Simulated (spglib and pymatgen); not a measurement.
Space group P4/mmm (No. 123); a = b = 2.542 Å, c = 3.870 Å, α = β = γ = 90.00°

```tsv
atom	site	symmetry	x	y	z
Zn	1d	4/mmm	0.5000	0.5000	0.5000
Fe	1a	4/mmm	0.0000	0.0000	0.0000
```

Q: What layers does a cut along (001) meet, and what is the surface unit cell?

A: Surface mesh 2.542 Å × 2.542 Å, angle 90.0°, area 6.46 Å². The stacking repeats (up to a lateral shift) every 3.870 Å. Layers (atoms within 0.1 Å grouped), per mesh:

| layer | height (Å) | atoms | gap to next (Å) |
|---|---|---|---|
| 1 | 0.00 | Zn | 1.94 |
| 2 | 1.94 | Fe | 1.94 |

Coordinates from mp-1215473 of the Materials Project (computed, not measured). (spglib and pymatgen; tolerance 0.01 Å.)
